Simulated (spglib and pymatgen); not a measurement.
The cell below is in an arbitrary setting: basis, origin, orientation and order of atoms are not standard.

```
CELL_PARAMETERS angstrom
      2.24807    -2.82411    -0.36797
     -7.60477    -1.78312     3.00150
     -4.76512     1.73565    -6.65599
ATOMIC_POSITIONS crystal
  Cu 0.08903 0.79070 0.00025
  Cu 0.33361 0.53528 0.50025
  Cu 0.84445 0.29070 0.25567
  Cu 0.08903 0.03528 0.75567
  Er 0.58903 0.58320 0.20775
  Er 0.24861 0.74278 0.70775
  Er 0.58903 0.24278 0.54817
  Er 0.92945 0.08320 0.04817
  Mg 0.58903 0.91299 0.37796
  Mg 0.58903 0.41299 0.87796
```

**Question.** Find the space group, the conventional cell and the occupied Wyckoff positions.

**Answer.** Tetragonal, point group 4/mmm, Pearson symbol tP10; the primitive cell holds 10 atoms. Sites, in one of the equivalent choices of origin:

Space group P4/mbm (No. 127); a = b = 7.5403 Å, c = 3.6283 Å, α = β = γ = 90.00°

```json
[
 {"atom": "Er", "site": "4h", "symmetry": "m.2m", "x": "0.3298", "y": "0.1702", "z": "0.5000"},
 {"atom": "Mg", "site": "2a", "symmetry": "4/m..", "x": "0.0000", "y": "0.0000", "z": "0.0000"},
 {"atom": "Cu", "site": "4g", "symmetry": "m.2m", "x": "0.1223", "y": "0.3777", "z": "0.0000"}
]
```

The structure is the DFT-relaxed one (GGA, GGA+U or r2SCAN) of Materials Project entry mp-1205745. (spglib and pymatgen; tolerance 0.01 Å.)
